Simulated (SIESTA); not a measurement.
# Convergence study of the k-point mesh for AlN (Fm-3m, 2 atoms in the cell)

```xyz
2
Lattice="0.0000 2.0447 2.0447 2.0447 0.0000 2.0447 2.0447 2.0447 0.0000" Properties=species:S:1:pos:R:3 pbc="T T T"
Al     2.0447     2.0447     2.0447
N      0.0000     0.0000     0.0000
```

Method: LDA PW92, numerical atomic orbitals TZP, PseudoDojo LDA standard norm-conserving potentials (rewritten from UPF to PSML) (SIESTA).

Base settings: XC.functional = LDA; XC.authors = PW92; potentials = PseudoDojo LDA standard; PAO.BasisSize = TZP; PAO.EnergyShift = 0.01 Ry; MeshCutoff = 350 Ry; kgrid.MonkhorstPack = 5 5 5; OccupationFunction = FD; ElectronicTemperature = 10 K; MaxSCFIterations = 150.

The second cell is the first with its lattice scaled by 0.98.

Only quantities that move along the ladder and can be compared are tabulated.

Core times come from one kind of shared machine, to one figure; runs under 30 s give none.

The starting cell comes from a database of computed structures (which also holds hypothetical and non-ambient phases and stackings), without a prior relaxation at this level. Its lattice was rescaled by up to half a per cent. Values carry the incompleteness of an atom-centred basis. In the base run, with a pressure of about -14 GPa the cell is away from its equilibrium volume at this level.

| kgrid.MonkhorstPack | free energy less the last step's (meV/atom) | energy of the compressed cell less the first (meV/atom) | pressure (GPa) | gap on the mesh (eV) | core time / last (rough) |
|---|---|---|---|---|---|
| 2 2 2 | 1118.21 | 7.32 | -6.02 | 3.475 | – |
| 3 3 3 | 201.03 | -16.97 | -12.46 | 5.295 | – |
| 4 4 4 | 42.33 | -22.20 | -13.86 | 4.061 | 0.10 |
| 5 5 5 | 9.95 | -22.41 | -14.06 | 4.698 | 0.1 |
| 6 6 6 | 2.94 | -22.09 | -13.91 | 4.108 | 0.08 |
| 7 7 7 | 0.68 | -22.30 | -13.95 | 4.418 | 0.08 |
| 8 8 8 | 0.27 | -22.24 | -13.91 | 4.112 | 0.09 |
| 9 9 9 | 0.06 | -22.23 | -13.93 | 4.298 | 0.1 |
| 10 10 10 | 0.04 | -22.21 | -13.92 | 4.113 | 0.2 |
| 11 11 11 | 0.00 | -22.22 | -13.92 | 4.237 | 0.2 |
| 12 12 12 | 0.00 | -22.22 | -13.92 | 4.114 | 0.2 |
| 13 13 13 | 0.00 | -22.23 | -13.92 | 4.202 | 0.2 |
| 15 15 15 | 0.00 | -22.23 | -13.92 | 4.180 | 0.4 |
| 18 18 18 | 0.00 | -22.23 | -13.92 | 4.113 | 0.5 |
| 22 22 22 | 0.00 | -22.23 | -13.92 | 4.113 | 0.6 |
| 27 27 27 | 0.00 | -22.23 | -13.92 | 4.133 | 1 |

Coarsest kgrid.MonkhorstPack that holds the energy of the compressed cell less the first within 0.5 meV/atom of the last step, with all finer ones: 4 4 4, at about 0.10 of the last step's time; the step before is off by 5.3 meV/atom.

Coarsest kgrid.MonkhorstPack that holds the free energy within 1 meV/atom of the last step, with all finer ones: 7 7 7, at about 0.08 of the last step's time; the step before is off by 2.9 meV/atom.

The energy difference between the two cells stays within 1 meV/atom of the last step's from 4 4 4 on, the total only from 7 7 7 on: much of the error is common to both cells and cancels.

The gap on the mesh jumps up and down from mesh to mesh; it is no smooth measure of convergence.
